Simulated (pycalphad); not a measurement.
Source of the numbers: pycalphad with the COST 507 light-alloy database (1999); pressure 1 atm. These are 1990s assessments: newer ones move some temperatures and phases. The system is extrapolated from its subsystems; higher-order compounds may be missing. Diffusion is slow at the low end, where real alloys seldom reach equilibrium.

**Mg-0.7382Li-1.399Cu (wt.%): equilibrium cooling sequence**

```
T (°C)  phases above  phases below
------  ------------  ------------
639.9         liquid  hcp + liquid
489.2   hcp + liquid   CUMG2 + hcp
```

Changes were sought between steps of 20 K, so a narrower field can be missed.

Database names, with the compositions (at.%) that they take in these runs: CUMG2: Mg 67 Cu 33.
